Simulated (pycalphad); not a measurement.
# Solubility of Mg in fcc Al

CALPHAD calculation (pycalphad, COST 507 light-alloy database (1999)), 1 atm. The database dates from 1999; later assessments differ in places, in temperatures and in the compounds included. Diffusion is slow at the low end, where real alloys seldom reach equilibrium.

Each column gives the Mg content (at.%) of the matrix in two-phase equilibrium with that one phase alone, all others suspended, so the columns of phases that are not stable there are metastable solubilities; "dissolved" means that the alloy named is a single phase.

```tsv
T (K)	against ALMG_BETA	against ALMG_EPS	against ALMG_GAMMA	stable phases of Al-15Mg (at.%)
350	1.1	1.3	1.6	ALMG_BETA + fcc
420	2.4	2.8	3.6	ALMG_BETA + fcc
490	4.3	5.1	6.3	ALMG_BETA + fcc
560	7.0	8.1	9.8	ALMG_BETA + fcc
630	11	12	14	ALMG_BETA + fcc
700	15	dissolved	dissolved	ALMG_BETA + fcc
770	dissolved	dissolved	dissolved	fcc + liquid
840	dissolved	dissolved	dissolved	fcc + liquid
```

Database names, with the compositions (at.%) that they take in these runs: ALMG_BETA: Al 61 Mg 39; ALMG_EPS: Al 57 Mg 43; ALMG_GAMMA: Mg 47-55 Al 45-53.
